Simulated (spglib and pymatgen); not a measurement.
A powder of Zr₂Co₁₂P₇ is hexagonal.

Simulated powder pattern, Cu Kα, λ = 1.54184 Å (kinematic, ideal powder, no thermal factors, no anomalous dispersion; the 18 strongest lines at most, above 1 %, up to 2θ = 90°):

```
2θ (°)  I/Imax (%)
------  ----------
30.91          6.6
35.17          3.9
40.24          100
40.84          6.9
42.58          5.5
43.72          8.4
47.51          8.2
50.09           13
51.60           19
52.08          8.5
54.97           17
58.68          5.5
70.29          6.5
72.75          4.2
76.36          4.7
78.74           11
88.11          3.7
89.68          9.1
```

Question: Assign Miller indices and find the cell.

Answer: Centring P, a = 8.839 Å, b = 8.839 Å, c = 3.543 Å, α = 90.00°, β = 90.00°, γ = 120.00°. Lines: 30.91° (1 2 -3 0)+(2 1 -3 0), 35.17° (3 0 -3 0), 40.24° (1 2 -3 1)+(2 1 -3 1), 40.84° (2 2 -4 0), 42.58° (3 1 -4 0)+(1 3 -4 0), 43.72° (3 0 -3 1), 47.51° (4 0 -4 0), 50.09° (3 1 -4 1)+(1 3 -4 1), 51.60° (0002), 52.08° (2 3 -5 0)+(3 2 -5 0), 54.97° (4 1 -5 0)+(1 4 -5 0), 58.68° (2 3 -5 1)+(3 2 -5 1), 70.29° (2 4 -6 1)+(4 2 -6 1), 72.75° (4 0 -4 2), 76.36° (2 3 -5 2)+(3 2 -5 2), 78.74° (4 1 -5 2)+(1 4 -5 2), 88.11° (1 6 -7 1)+(6 1 -7 1), 89.68° (1 2 -3 3)+(2 1 -3 3). The structure behind the pattern has space group P-6 (No. 174); the lines alone need not fix it.

Structure: Materials Project mp-972631, relaxed with DFT. Worked out with spglib and pymatgen to 0.01 Å.
